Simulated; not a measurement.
Input (CCSD(T)/aug-cc-pVDZ):

Input for the program:
```yaml
crystal:
  periodic: [false, false, false]
  atoms:
    - {symbol: C, position_ang: [1.96601888, -0.04946700, 0.02348370]}
    - {symbol: C, position_ang: [0.57907771, -0.38130044, -0.23869574]}
    - {symbol: O, position_ang: [0.32078892, -1.40999237, -0.93508615]}
    - {symbol: C, position_ang: [-0.57244963, 0.50190317, 0.31965868]}
    - {symbol: O, position_ang: [-0.22203995, 1.44806459, 0.96342809]}
    - {symbol: C, position_ang: [-1.97955507, 0.09928933, 0.00949435]}
    - {symbol: H, position_ang: [2.14831392, 0.97650191, -0.32277561]}
    - {symbol: H, position_ang: [2.65476464, -0.75609138, -0.42993541]}
    - {symbol: H, position_ang: [2.10704285, 0.01662186, 1.11044446]}
    - {symbol: H, position_ang: [-2.16167286, 0.09446527, -1.07086697]}
    - {symbol: H, position_ang: [-2.20426509, -0.89614213, 0.40823284]}
    - {symbol: H, position_ang: [-2.65815279, 0.81412665, 0.46870619]}
    - {symbol: H, position_ang: [-0.63457375, -1.57661035, -1.07418699]}
basis:
  gaussian:
    orbitals: aug-cc-pVDZ
total_charge: 1
magnetization: {spin_polarized: false}
correlation: {method: ccsd_t, electrons: outside_noble_gas}
output: {forces: true}
```

End of the output:

```
integrals: 1.02 GiB planned
1979 factors; integrals over basis functions are off by at most 6.9e-4 eV
0.93 GiB of device memory are held for the factors and their scratch space
mean field: 1.12 GiB planned
mean field evaluation 1: about -8293.1582 eV, gradient 5.6e1 eV
mean field evaluation 2: about -8293.2250 eV, gradient 5.6e1 eV
mean field evaluation 4: about -8300.2475 eV, gradient 7.5e0 eV
mean field evaluation 8: about -8300.4330 eV, gradient 7.4e-1 eV
mean field evaluation 16: about -8293.1589 eV, gradient 5.6e1 eV
mean field -8300.43772408 eV, -305.0354601211 hartree, gradient 2.3e-6 eV, S^2 0.000000; 0 other end points of the search recorded, 0 dependent functions left out; unrestricted orbitals would lower it
6 core orbitals not correlated
reference -8300.43772408 eV, -305.0354601211 hartree; 17, 17 occupied and 178, 178 virtual orbitals, 1979 factors
densities: 8.25 GiB planned
second order -25.33158542 eV of doubles, -0.00000000 eV of singles
coupled cluster: 6.37 GiB planned
cycle   1  -25.69063622 eV  change   -3.6e-1 eV  update   1.3e-1
cycle   2  -26.39898931 eV  change   -7.1e-1 eV  update   4.1e-2
cycle   3  -26.60742246 eV  change   -2.1e-1 eV  update   2.3e-2
cycle   4  -26.59866871 eV  change    8.8e-3 eV  update   6.4e-3
cycle   5  -26.59491076 eV  change    3.8e-3 eV  update   2.8e-3
cycle   6  -26.59613860 eV  change   -1.2e-3 eV  update   9.9e-4
cycle   7  -26.59555520 eV  change    5.8e-4 eV  update   3.7e-4
cycle   8  -26.59543941 eV  change    1.2e-4 eV  update   1.4e-4
cycle   9  -26.59552802 eV  change   -8.9e-5 eV  update   5.3e-5
cycle  10  -26.59553941 eV  change   -1.1e-5 eV  update   2.1e-5
cycle  11  -26.59553522 eV  change    4.2e-6 eV  update   7.8e-6
cycle  12  -26.59554626 eV  change   -1.1e-5 eV  update   3.1e-6
perturbative correction -0.99267842 eV, -0.0364802590 hartree
the calculation of the forces begins
0.93 GiB of device memory are held for the factors and their scratch space
Total energy: -8328.02594876 eV, -306.0493086782 hartree
Atom 0 at     1.966019    -0.049467     0.023484 Å, force     0.491936     0.177594     0.133107 eV/Å
Atom 1 at     0.579078    -0.381300    -0.238696 Å, force    -0.505694     0.422935     0.268693 eV/Å
Atom 2 at     0.320789    -1.409992    -0.935086 Å, force     0.072428    -0.824184    -0.549901 eV/Å
Atom 3 at    -0.572450     0.501903     0.319659 Å, force    -0.213012    -1.111481    -0.750534 eV/Å
Atom 4 at    -0.222040     1.448065     0.963428 Å, force     0.562163     1.460353     0.994240 eV/Å
Atom 5 at    -1.979555     0.099289     0.009494 Å, force    -0.154131    -0.094777    -0.067914 eV/Å
Atom 6 at     2.148314     0.976502    -0.322776 Å, force     0.021422     0.345757    -0.176378 eV/Å
Atom 7 at     2.654765    -0.756091    -0.429935 Å, force     0.266442    -0.315812    -0.203839 eV/Å
Atom 8 at     2.107043     0.016622     1.110444 Å, force     0.005187    -0.031824     0.387397 eV/Å
Atom 9 at    -2.161673     0.094465    -1.070867 Å, force    -0.047284     0.010601    -0.449277 eV/Å
Atom 10 at    -2.204265    -0.896142     0.408233 Å, force    -0.065364    -0.409911     0.178600 eV/Å
Atom 11 at    -2.658153     0.814127     0.468706 Å, force    -0.270977     0.318045     0.205203 eV/Å
Atom 12 at    -0.634574    -1.576610    -1.074187 Å, force    -0.163115     0.052704     0.030601 eV/Å
Dipole moment:    -0.038399    -0.584694    -0.392697 e Å
```

It need not be the lowest isomer of its formula.
